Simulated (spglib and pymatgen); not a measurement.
```
CELL_PARAMETERS angstrom
      3.10278     0.00000     0.00000
      0.00000     7.35293     0.00000
      0.00000     0.00000     4.57645
ATOMIC_POSITIONS crystal
  H  0.00000 0.25479 0.32114
  H  0.50000 0.74521 0.82114
  Au 0.50000 0.24309 0.78933
  Au 0.00000 0.75691 0.28933
  O  0.50000 0.83249 0.54762
  O  0.00000 0.16751 0.04762
  O  0.50000 0.67433 0.02829
  O  0.00000 0.32567 0.52829
```

Problem. Determine the space group and list the independent atoms.

Solution. Orthorhombic, point group mm2, Pearson symbol oP8; the primitive cell holds 8 atoms. Sites, in one of the equivalent choices of origin:

Space group Pmn2₁ (No. 31); a = 3.1028 Å, b = 7.3529 Å, c = 4.5764 Å, α = 90.00°, β = 90.00°, γ = 90.00°

```csv
atom,site,symmetry,x,y,z
H,2a,m..,0.0000,0.2548,0.3211
Au,2a,m..,0.0000,0.7569,0.2893
O,2a,m..,0.0000,0.1675,0.0476
O,2a,m..,0.0000,0.3257,0.5283
```

Coordinates from mp-996985 of the Materials Project (computed, not measured). (spglib and pymatgen; tolerance 0.01 Å.)
